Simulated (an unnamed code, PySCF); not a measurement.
Potential energy curve for SMILES C(=C)Cl. The C2–Cl6 bond (C2 also carries C, H; Cl6 carries nothing else) is stretched with both fragments frozen at the PBE0/def2-TZVP optimised geometry.

Levels: UHF/cc-pVTZ (unnamed code); UCCSD = unnamed code with CCSD on UHF/cc-pVTZ, frozen core; RHF/LANL2DZ = restricted Hartree-Fock/LANL2DZ, with its core potentials past Ne (PySCF); MRCISD+Q = FIC MRCISD+Q on CASSCF(2,2)/cc-pVTZ, frozen core (unnamed code).

Energies relative to the lowest point of each curve near equilibrium, in kJ/mol:

| R / Å | UHF | UCCSD | RHF/LANL2DZ |
|---|---|---|---|
| 1.72 | 0.0 | 0.0 | 6.6 |
| 1.86 | 16.6 | 14.7 | 3.7 |
| 1.88 | 21.6 | 19.3 | 6.4 |
| 2.00 | 60.4 | 54.8 | 32.2 |
| 2.15 | 120.0 | 110.3 | 79.4 |
| 2.29 | 169.6 | 168.3 | 129.9 |
| 2.55 | 219.1 | 265.5 | 225.2 |
| 2.81 | 239.7 | 329.1 | 311.8 |
| 3.04 | 247.9 | 357.4 | 377.9 |
| 3.44 | 253.5 | 376.0 | 469.9 |
| 4.21 | 256.1 | 383.7 | 585.9 |
| 4.58 | 256.5 | 384.7 | 622.1 |

Q: What does MRCISD+Q give at the same points?

A: 1.72: 0.0; 1.86: 13.4; 1.88: 17.7; 2.00: 51.5; 2.15: 103.4; 2.29: 153.7; 2.55: 238.3; 2.81: 303.0; 3.04: 341.4; 3.44: 375.2; 4.21: 390.9; 4.58: 392.4 (kJ/mol).

The unrestricted solution behind UHF, UCCSD changes between 2.29 and 2.55 Å, which can leave a kink. The unrestricted determinant behind UHF, UCCSD is spin-contaminated at 1.28, 2.15 to 6.04 Å (<S²> up to 1.2, against 0.00 for a pure singlet). The restricted form behind RHF/LANL2DZ keeps the bonding electrons paired and can't separate into open-shell fragments.
